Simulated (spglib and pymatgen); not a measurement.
Space group P-3m1 (No. 164); a = b = 3.009 Å, c = 7.720 Å, α = β = 90.00°, γ = 120.00°

```json
[
 {"atom": "Na", "site": "1a", "symmetry": "-3m.", "x": "0.0000", "y": "0.0000", "z": "0.0000"},
 {"atom": "Ni", "site": "2d", "symmetry": "3m.", "x": "0.6667", "y": "0.3333", "z": "0.3382"},
 {"atom": "O", "site": "2d", "symmetry": "3m.", "x": "0.3333", "y": "0.6667", "z": "0.2081"},
 {"atom": "O", "site": "1b", "symmetry": "-3m.", "x": "0.0000", "y": "0.0000", "z": "0.5000"}
]
```

In the conventional cell, repeated periodically, the O atom at (0.3333, 0.6667, 0.2081) of the first cell is removed; no atom relaxes.

**Question.** What space group results, and how do the sites split?

**Answer.** Trigonal, point group 3m (order 6, from 12), Pearson symbol hP5. Sites in one of the equivalent settings:

Space group P3m1 (No. 156); a = 3.009 Å, b = 3.009 Å, c = 7.720 Å, α = 90.00°, β = 90.00°, γ = 120.00°

| atom | site | symmetry | x | y | z |
|---|---|---|---|---|---|
| Na | 1a | 3m. | 0.0000 | 0.0000 | 0.0000 |
| Ni | 1b | 3m. | 0.3333 | 0.6667 | 0.6618 |
| Ni | 1c | 3m. | 0.6667 | 0.3333 | 0.3382 |
| O | 1c | 3m. | 0.6667 | 0.3333 | 0.7919 |
| O | 1a | 3m. | 0.0000 | 0.0000 | 0.5000 |

The structure is the DFT-relaxed one (GGA, GGA+U or r2SCAN) of Materials Project entry mp-759286. Worked out with spglib and pymatgen to 0.01 Å.
